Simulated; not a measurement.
A run for the program: U-RI-MP2/def2-QZVPP on I3Te (SMILES I[Te](I)I). Elements past Kr take the def2 small-core potentials; no spin–orbit coupling. The basis file is the Basis Set Exchange's JSON of that set.

Input for the program:
```yaml
crystal:
  periodic: [false, false, false]
  atoms:
    - {symbol: Te, position_ang: [-0.00157439, -0.00245866, -0.46763789]}
    - {symbol: I, position_ang: [2.73760226, -0.00841784, 0.14875791]}
    - {symbol: I, position_ang: [-1.35645868, 2.37690414, 0.15228971]}
    - {symbol: I, position_ang: [-1.37956919, -2.36602763, 0.16669027]}
basis:
  gaussian:
    orbitals: def2-QZVPP.json
    fitting: {mean_field: def2-universal-JKFIT, correlation: def2-QZVPP-RIFIT.json}
magnetization: {spin_polarized: true, initial_magnetization: 1}
correlation: {method: mp2, electrons: outside_noble_gas}
scf: {omitted_lower_state_checks: [cluster_reference]}
```

Program output:

```
WARN dft: RAYON_NUM_THREADS=4 ignored (pool sized by the plan → 4); use --threads N
Functional definition: HF
these checks for a lower state are left out or cut short: cluster_reference
integrals: 0.88 GiB planned
872 factors; integrals over basis functions are off by at most 9.5e-1 eV
mean field: 2.14 GiB planned
mean field evaluation 1: about -31482.4928 eV, gradient 1.6e1 eV
mean field evaluation 2: about -31483.0991 eV, gradient 1.7e1 eV
mean field evaluation 4: about -31484.4330 eV, gradient 1.2e0 eV
mean field evaluation 8: about -31484.5470 eV, gradient 2.8e-1 eV
mean field evaluation 16: about -31483.4381 eV, gradient 5.1e0 eV
mean field -31484.55460886 eV, -1157.0360408779 hartree, gradient 1.8e-6 eV, S^2 0.867172; 4 other end points of the search recorded, 0 dependent functions left out
36 core orbitals not correlated
1104 factors; their error is unknown
reference -31484.55460886 eV, -1157.0360408779 hartree; 14, 13 occupied and 278, 279 virtual orbitals, 1104 factors
second order -16.80570271 eV of doubles, -0.00000000 eV of singles
Total energy: -31501.36031157 eV, -1157.6536390614 hartree
Checks for a lower state left out: cluster_reference
```

Self-consistency was reached. Its determinant has ⟨S²⟩ = 0.87, a mixture of spin states.

Cost: around 50 core-seconds (rough).
